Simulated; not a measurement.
Input (B3LYP-D3(BJ)/def2-TZVP):

Input for the program:
```yaml
crystal:
  periodic: [false, false, false]
  atoms:
    - {symbol: Cl, position_ang: [-0.90033579, -1.73741064, 0.01081593]}
    - {symbol: Ge, position_ang: [0.14617015, 0.01561000, 0.01509022]}
    - {symbol: Cl, position_ang: [-0.90741130, 1.76414673, -0.01401828]}
    - {symbol: H, position_ang: [1.68570790, 0.01947939, -0.00680719]}
basis:
  gaussian:
    orbitals: def2-TZVP
hamiltonian:
  xc: b3lyp
  dispersion: d3bj
total_charge: 1
relax: {f_tol: 0.002, max_steps: 150}
```

Output:

```
Functional definition: B3LYP
integrals: 0.06 GiB planned
959 factors; their error is unknown
mean field: 0.52 GiB planned
mean field evaluation 1: about -81572.3687 eV, gradient 3.9e1 eV
mean field evaluation 2: about -81568.0542 eV, gradient 6.1e1 eV
mean field evaluation 4: about -81575.4752 eV, gradient 1.7e0 eV
mean field evaluation 8: about -81575.4779 eV, gradient 2.1e-2 eV
mean field evaluation 16: about -81575.7495 eV, gradient 1.6e-5 eV
mean field -81575.74945627 eV, -2997.8534984889 hartree, gradient 1.6e-5 eV, S^2 0.000000; 0 other end points of the search recorded, 0 dependent functions left out
the calculation of the forces begins
reference -81575.74968279 eV, -2997.8535068135 hartree; 33, 33 occupied and 95, 95 virtual orbitals, 959 factors
relax step   1: F+E_penalty+E_count = -81575.95024371 eV  Δ(F+E_penalty+E_count) = +0.000e0 eV  max|allowed force component| = 7.399e-1 eV/Å  Δτ_max = 0.0000 Å  (27 SCF iters, accepted)
these checks for a lower state are left out or cut short: starts, cluster_reference, orbital_swaps, neighbouring_geometries, increment
integrals: 0.06 GiB planned
959 factors; their error is unknown
mean field: 0.52 GiB planned
mean field -81575.76099972 eV, -2997.8539227029 hartree, gradient 5.1e-5 eV, S^2 0.000000; 0 other end points of the search recorded, 0 dependent functions left out
the calculation of the forces begins
reference -81575.76122761 eV, -2997.8539310778 hartree; 33, 33 occupied and 95, 95 virtual orbitals, 959 factors
relax step   2: F+E_penalty+E_count = -81575.96022470 eV  Δ(F+E_penalty+E_count) = -9.981e-3 eV  max|allowed force component| = 1.418e-1 eV/Å  Δτ_max = 0.0231 Å  (25 SCF iters, accepted)
these checks for a lower state are left out or cut short: starts, cluster_reference, orbital_swaps, neighbouring_geometries, increment
integrals: 0.06 GiB planned
959 factors; their error is unknown
mean field: 0.52 GiB planned
mean field -81575.76165943 eV, -2997.8539469468 hartree, gradient 4.7e-5 eV, S^2 0.000000; 0 other end points of the search recorded, 0 dependent functions left out
the calculation of the forces begins
reference -81575.76188689 eV, -2997.8539553057 hartree; 33, 33 occupied and 95, 95 virtual orbitals, 959 factors
relax step   3: F+E_penalty+E_count = -81575.96141691 eV  Δ(F+E_penalty+E_count) = -1.192e-3 eV  max|allowed force component| = 1.211e-2 eV/Å  Δτ_max = 0.0078 Å  (27 SCF iters, accepted)
these checks for a lower state are left out or cut short: starts, cluster_reference, orbital_swaps, neighbouring_geometries, increment
integrals: 0.06 GiB planned
959 factors; their error is unknown
mean field: 0.52 GiB planned
mean field -81575.76163267 eV, -2997.8539459634 hartree, gradient 2.6e-5 eV, S^2 0.000000; 0 other end points of the search recorded, 0 dependent functions left out
the calculation of the forces begins
reference -81575.76186008 eV, -2997.8539543208 hartree; 33, 33 occupied and 95, 95 virtual orbitals, 959 factors
relax step   4: F+E_penalty+E_count = -81575.96142839 eV  Δ(F+E_penalty+E_count) = -1.148e-5 eV  max|allowed force component| = 4.692e-4 eV/Å  Δτ_max = 0.0008 Å  (20 SCF iters, accepted)
integrals: 0.06 GiB planned
959 factors; their error is unknown
mean field: 0.52 GiB planned
mean field evaluation 32: about -81575.4915 eV, gradient 1.1e-1 eV
mean field -81575.76163267 eV, -2997.8539459634 hartree, gradient 2.6e-5 eV, S^2 0.000000; 1 other end points of the search recorded, 0 dependent functions left out
the calculation of the forces begins
reference -81575.76186008 eV, -2997.8539543208 hartree; 33, 33 occupied and 95, 95 virtual orbitals, 959 factors
Total energy: -81575.96165581 eV, -2997.8612966781 hartree
Atom 0 at    -0.902326    -1.751504     0.015030 Å, force    -0.000422    -0.000035     0.000000 eV/Å
Atom 1 at     0.156303     0.015780     0.001065 Å, force     0.000469     0.000005     0.000002 eV/Å
Atom 2 at    -0.909965     1.778487    -0.010006 Å, force    -0.000418     0.000028    -0.000000 eV/Å
Atom 3 at     1.680118     0.019062    -0.001008 Å, force     0.000371     0.000002    -0.000002 eV/Å
Dipole moment:     0.446628     0.000962    -0.000608 e Å
```
